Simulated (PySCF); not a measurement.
H2ClFS2Si, singlet, at a GFN2-xTB geometry. Base run: HF/6-31G run with PySCF.

PySCF was given this input:
```python
from pyscf import gto, scf, solvent

mol = gto.Mole()
mol.atom = '''
    F     0.19926342   -0.73521160   -1.65153215
    Si   -0.00808738   -0.12932961   -0.17979150
    S    -0.92506199    1.76500518   -0.59239599
    S     1.93288925    0.04844367    0.71529475
    Cl   -1.13334528   -1.38522737    0.88239552
    H    -0.99374705    2.17249407    0.66809774
    H     2.45523309    0.78870879   -0.25433163
'''
mol.basis = '6-31g'
mol.verbose = 4
mol.build()

mf = scf.RHF(mol)
mf.kernel()
```

The base run was repeated with changes; each row names its change, and settings that it needs were set with it.

| change | ΔE vs base (kJ/mol) | dipole (D) | HOMO-LUMO gap (eV) |
|---|---|---|---|
| base | 0.00 | 2.52 | 13.47 |
| model = ddCOSMO; solvent = toluene | -20.61 | 2.79 | 13.50 |
| model = SS(V)PE; solvent = toluene | -18.01 | 2.81 | 13.48 |
| model = IEF-PCM; solvent = toluene; lebedev_order = 41 | -18.21 | 2.81 | 13.48 |
| model = IEF-PCM; solvent = dimethylsulfoxide | -40.4 | 3.18 | 13.50 |
| model = IEF-PCM; solvent = toluene; vdw_scale = 1.4 | -9.09 | 2.74 | 13.47 |
| model = C-PCM; solvent = toluene | -22.93 | 2.88 | 13.49 |
| model = IEF-PCM; solvent = toluene | -18.25 | 2.81 | 13.48 |
| model = IEF-PCM; solvent = toluene; lebedev_order = 11 | -18.01 | 2.80 | 13.48 |
| model = IEF-PCM; solvent = toluene; vdw_scale = 1.0 | -42.3 | 2.90 | 13.53 |
| model = IEF-PCM; solvent = toluene; r_probe = 0.5 | -6.51 | 2.69 | 13.47 |
| model = COSMO; solvent = toluene | -18.69 | 2.81 | 13.49 |

The base is the gas phase, so ΔE is the electrostatic part of solvation at a fixed geometry, without cavity and dispersion terms.
